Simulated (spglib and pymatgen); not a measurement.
Space group I4/mmm (No. 139); a = b = 4.055 Å, c = 24.758 Å, α = β = γ = 90.00°

```json
[
 {"atom": "Eu", "site": "4e", "symmetry": "4mm", "x": "0.0000", "y": "0.0000", "z": "0.3511"},
 {"atom": "Cu", "site": "8g", "symmetry": "2mm.", "x": "0.0000", "y": "0.5000", "z": "0.0525"},
 {"atom": "Cu", "site": "4d", "symmetry": "-4m2", "x": "0.0000", "y": "0.5000", "z": "0.2500"},
 {"atom": "P", "site": "2b", "symmetry": "4/mmm", "x": "0.0000", "y": "0.0000", "z": "0.5000"},
 {"atom": "P", "site": "4e", "symmetry": "4mm", "x": "0.0000", "y": "0.0000", "z": "0.1051"},
 {"atom": "P", "site": "4e", "symmetry": "4mm", "x": "0.0000", "y": "0.0000", "z": "0.1977"}
]
```

The cell is strained by -3 % along [100]; perpendicular directions and fractional coordinates are kept.

### Question
Give the symmetry of the changed crystal and its independent sites.

### Answer
Orthorhombic, point group mmm (order 8, from 16), Pearson symbol oI26. Geometry alone; nothing is said of energy. Sites in one of the equivalent settings:

Space group Immm (No. 71); a = 3.933 Å, b = 4.055 Å, c = 24.758 Å, α = β = γ = 90.00°

```tsv
atom	site	symmetry	x	y	z
Eu	4i	mm2	0.0000	0.0000	0.3511
Cu	4j	mm2	0.0000	0.5000	0.0525
Cu	4j	mm2	0.5000	0.0000	0.0525
Cu	4j	mm2	0.0000	0.5000	0.2500
P	2c	mmm	0.0000	0.0000	0.5000
P	4i	mm2	0.0000	0.0000	0.1051
P	4i	mm2	0.0000	0.0000	0.1977
```

The structure is the DFT-relaxed one (GGA, GGA+U or r2SCAN) of Materials Project entry mp-1103514. Analysis: spglib and pymatgen, 0.01 Å.
